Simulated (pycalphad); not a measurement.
Computed with pycalphad from the COST 507 light-alloy database (1999), at 1 atm. The data set is of 1999 and partly superseded. Diffusion is slow at the low end, where real alloys seldom reach equilibrium.

**Al-3.17Cu (at.%): equilibrium cooling sequence**

```json
[
 {"T (K)": "914.4", "phases above": "liquid", "phases below": "fcc + liquid"},
 {"T (K)": "820.8", "phases above": "fcc + liquid", "phases below": "ALCU_THETA + fcc"}
]
```

Changes were sought between steps of 25 K, so a narrower field can be missed.

Database names, with the compositions (at.%) that they take in these runs: ALCU_THETA: Al 67 Cu 32.
